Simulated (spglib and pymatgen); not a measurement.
```yaml
crystal:
  lattice:
    - [6.39598, 0.00000, 0.00000]
    - [0.00000, 3.79350, 0.00000]
    - [0.00000, 0.00000, 16.07758]
  atoms:
    - { symbol: Rb, position: [0.22508, 0.25000, 0.20126] }
    - { symbol: Rb, position: [0.77492, 0.75000, 0.79874] }
    - { symbol: Rb, position: [0.27492, 0.75000, 0.70126] }
    - { symbol: Rb, position: [0.72508, 0.25000, 0.29874] }
    - { symbol: Pr, position: [0.75161, 0.25000, 0.55755] }
    - { symbol: Pr, position: [0.24839, 0.75000, 0.44245] }
    - { symbol: Pr, position: [0.74839, 0.75000, 0.05755] }
    - { symbol: Pr, position: [0.25161, 0.25000, 0.94245] }
    - { symbol: F, position: [0.10914, 0.25000, 0.37057] }
    - { symbol: F, position: [0.89086, 0.75000, 0.62943] }
    - { symbol: F, position: [0.39086, 0.75000, 0.87057] }
    - { symbol: F, position: [0.60914, 0.25000, 0.12943] }
    - { symbol: F, position: [0.13408, 0.25000, 0.53670] }
    - { symbol: F, position: [0.86592, 0.75000, 0.46330] }
    - { symbol: F, position: [0.36592, 0.75000, 0.03670] }
    - { symbol: F, position: [0.63408, 0.25000, 0.96330] }
    - { symbol: F, position: [0.00006, 0.25000, 0.05570] }
    - { symbol: F, position: [0.99994, 0.75000, 0.94430] }
    - { symbol: F, position: [0.49994, 0.75000, 0.55570] }
    - { symbol: F, position: [0.50006, 0.25000, 0.44430] }
    - { symbol: F, position: [0.09529, 0.25000, 0.81236] }
    - { symbol: F, position: [0.90471, 0.75000, 0.18764] }
    - { symbol: F, position: [0.40471, 0.75000, 0.31236] }
    - { symbol: F, position: [0.59529, 0.25000, 0.68764] }
```

### Question
Compute the reciprocal basis b1, b2, b3 (a_i·b_j = 2π δ_ij).

### Answer
rows in 1/Å:
```
0.9824  0.0000  0.0000
0.0000  1.6563  0.0000
0.0000  0.0000  0.3908
```

Zone volume 0.6359 Å⁻³.

### Question
How many irreducible k-points remain of a Γ-centred 5×9×2 mesh, with time reversal?

### Answer
30 of 90.

Structure: Materials Project mp-1209185, relaxed with DFT. By spglib and pymatgen, symprec 0.01 Å.
